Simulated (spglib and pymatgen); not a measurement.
**Mn4SiO7: a form to analyse**

A powder of Mn₄SiO₇ is hexagonal.

Simulated powder pattern, Mo Kα, λ = 0.71073 Å (kinematic, ideal powder, no thermal factors, no anomalous dispersion; the 18 strongest lines at most, above 1 %, up to 2θ = 45°):

```json
[
 {"2θ (°)": "5.79", "I/Imax (%)": "16"},
 {"2θ (°)": "10.03", "I/Imax (%)": "25"},
 {"2θ (°)": "10.08", "I/Imax (%)": "18"},
 {"2θ (°)": "13.00", "I/Imax (%)": "78"},
 {"2θ (°)": "14.24", "I/Imax (%)": "59"},
 {"2θ (°)": "15.35", "I/Imax (%)": "52"},
 {"2θ (°)": "16.54", "I/Imax (%)": "14"},
 {"2θ (°)": "17.42", "I/Imax (%)": "13"},
 {"2θ (°)": "17.45", "I/Imax (%)": "50"},
 {"2θ (°)": "22.57", "I/Imax (%)": "16"},
 {"2θ (°)": "22.64", "I/Imax (%)": "100"},
 {"2θ (°)": "24.11", "I/Imax (%)": "17"},
 {"2θ (°)": "24.76", "I/Imax (%)": "11"},
 {"2θ (°)": "26.75", "I/Imax (%)": "43"},
 {"2θ (°)": "26.77", "I/Imax (%)": "21"},
 {"2θ (°)": "29.40", "I/Imax (%)": "12"},
 {"2θ (°)": "31.62", "I/Imax (%)": "15"},
 {"2θ (°)": "35.33", "I/Imax (%)": "17"}
]
```

Problem. What lattice and cell parameters give these lines?

Solution. Centring P, a = 8.128 Å, b = 8.128 Å, c = 4.940 Å, α = 90.00°, β = 90.00°, γ = 120.00°. Lines: 5.79° (1 0 -1 0), 10.03° (1 1 -2 0), 10.08° (1 0 -1 1), 13.00° (1 1 -2 1), 14.24° (2 0 -2 1), 15.35° (2 1 -3 0)+(1 2 -3 0), 16.54° (0002), 17.42° (3 0 -3 0), 17.45° (1 2 -3 1)+(2 1 -3 1), 22.57° (1 3 -4 1)+(3 1 -4 1), 22.64° (2 1 -3 2)+(1 2 -3 2), 24.11° (3 0 -3 2), 24.76° (4 0 -4 1), 26.75° (1 4 -5 0)+(4 1 -5 0), 26.77° (3 2 -5 1)+(2 3 -5 1), 29.40° (2 1 -3 3)+(1 2 -3 3), 31.62° (1 4 -5 2)+(4 1 -5 2), 35.33° (4 2 -6 2)+(2 4 -6 2). The structure behind the pattern has space group P6₃ (No. 173); the lines alone need not fix it.

Structure: Materials Project mp-18442, relaxed with DFT. By spglib and pymatgen, symprec 0.01 Å.
